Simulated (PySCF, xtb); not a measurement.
Homolysis of single bonds, series Al Cl-H. Isolated molecules, 0 K electronic values unless said otherwise. Strings in code marks are SMILES.

Quantity: homolytic bond dissociation enthalpy at 298 K (no spin–orbit term), in kcal/mol. Thermal and zero-point terms are GFN2-xTB rigid-rotor harmonic values (xtb).

A: Cl–Al bond of `[Cl][Al]([Cl])[Cl]`, giving `[Cl]` and `[Cl][Al][Cl]`
B: Al–Cl bond of `[AlH2][Cl]`, giving `[AlH2]` and `[Cl]`
C: Cl–Al bond of `[Cl][AlH][Cl]`, giving `[AlH][Cl]` and `[Cl]`

**Question.** Rank these by homolytic bond dissociation enthalpy at 298 K (no spin–orbit term) (lowest first), as BP86/6-31G* // TPSSh-D3(BJ)/def2-TZVP (PySCF) gives it.

**Answer.** A (107.9 kcal/mol), C (111.3 kcal/mol), B (113.9 kcal/mol)
